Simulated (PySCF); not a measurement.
Gas-phase reaction: SiO(OH)2 → SiO2 + H2O

Method: PySCF energies plus ideal-gas RRHO corrections (1 bar). † marks an energy on the PBE0/def2-TZVP geometry and frequencies; other levels use their own. MP2 and CCSD(T) freeze the core. 6-31G* has spherical d functions here. All species are closed-shell singlets. B3LYP is the form with VWN-RPA correlation. SiO(OH)2: computed as isolated molecules; such fragments, hydroxides, amides, oligomers or adducts are transient or little studied in the gas. MP2 isn't extrapolated to the basis-set limit; its ΔH°(298 K) is 266.2 kJ in def2-SVP and 279.8 kJ in def2-TZVPP. CCSD(T) isn't extrapolated to the basis-set limit; its ΔH°(298 K) is 267.9 kJ in def2-SVP and 287.1 kJ in def2-TZVPP. The harmonic model lacks anharmonicity and excited electronic states, which grow with temperature; levels with a mode under 35 cm⁻¹ are left out. Internal rotation in SiO(OH)2 is treated as a harmonic vibration of one conformer, which makes the entropy rough. Warning, large T1 diagnostic: SiO2 (CCSD(T)/def2-SVP†, CCSD(T)/def2-TZVPP†).

```tsv
level	ΔE electronic, kJ	ΔH°(298 K), kJ	ΔS°(298 K), J/K	ΔG°(1000 K), kJ
B3LYP/6-31G*	291	285	129	159
BLYP/def2-TZVP†	254	248	128	122
CCSD(T)/def2-SVP†	274	268	128	142
CCSD(T)/def2-TZVPP†	293	287	128	161
HF/def2-TZVP†	342	335	128	209
MP2/def2-TZVPP†	286	280	128	154
PBE0/def2-QZVP†	303	297	128	171
PBE0/def2-SVP†	304	298	128	172
PBE0/def2-TZVP	305	299	128	173
r2SCAN/def2-TZVP†	302	296	128	170
ωB97X-V/def2-TZVP†	312	306	128	180
```
ΔH° is lowest at BLYP/def2-TZVP† and highest at HF/def2-TZVP†. No reference value is set beside these.
